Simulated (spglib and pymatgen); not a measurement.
## AlBPbO$_{4}$: a form to analyse

Space group Pnma (No. 62); a = 6.965 Å, b = 5.738 Å, c = 8.021 Å, α = β = γ = 90.00°

| atom | site | symmetry | x | y | z |
|---|---|---|---|---|---|
| Al | 4a | -1 | 0.0000 | 0.0000 | 0.0000 |
| B | 4c | .m. | 0.2718 | 0.2500 | 0.2423 |
| Pb | 4c | .m. | 0.0640 | 0.2500 | 0.6361 |
| O | 8d | 1 | 0.3280 | 0.0435 | 0.3155 |
| O | 4c | .m. | 0.1001 | 0.7500 | 0.1106 |
| O | 4c | .m. | 0.1650 | 0.2500 | 0.0981 |

List the strongest reflections for Cu Kα1 radiation (λ = 1.54056 Å).

Simulated powder pattern, Cu Kα1, λ = 1.54056 Å (kinematic, ideal powder, no thermal factors, no anomalous dispersion; the 30 strongest lines at most, above 1 %, up to 2θ = 90°):

| 2θ (°) | I/Imax (%) | hkl |
|---|---|---|
| 16.84 | 26 | (101) |
| 19.00 | 81 | (011) |
| 22.92 | 15 | (111) |
| 25.56 | 21 | (200) |
| 25.61 | 15 | (102) |
| 27.91 | 26 | (201) |
| 29.99 | 27 | (210) |
| 30.03 | 100 | (112) |
| 31.15 | 24 | (020) |
| 32.04 | 41 | (211) |
| 35.62 | 37 | (121) |
| 35.95 | 24 | (103) |
| 37.06 | 12 | (013) |
| 39.33 | 8.0 | (113) |
| 40.71 | 9.6 | (220) |
| 40.75 | 19 | (122) |
| 43.50 | 20 | (311) |
| 45.08 | 21 | (302) |
| 45.18 | 9.1 | (004) |
| 48.29 | 15 | (123) |
| 48.92 | 11 | (031) |
| 54.71 | 23 | (313)+(230) |
| 54.73 | 18 | (132) |
| 55.07 | 11 | (410) |
| 55.18 | 11 | (214) |
| 55.81 | 22 | (322) |
| 55.89 | 15 | (024) |
| 59.81 | 8.2 | (015) |
| 62.43 | 11 | (224) |
| 63.51 | 11 | (421) |

Coordinates from mp-559276 of the Materials Project (computed, not measured). Worked out with spglib and pymatgen to 0.01 Å.
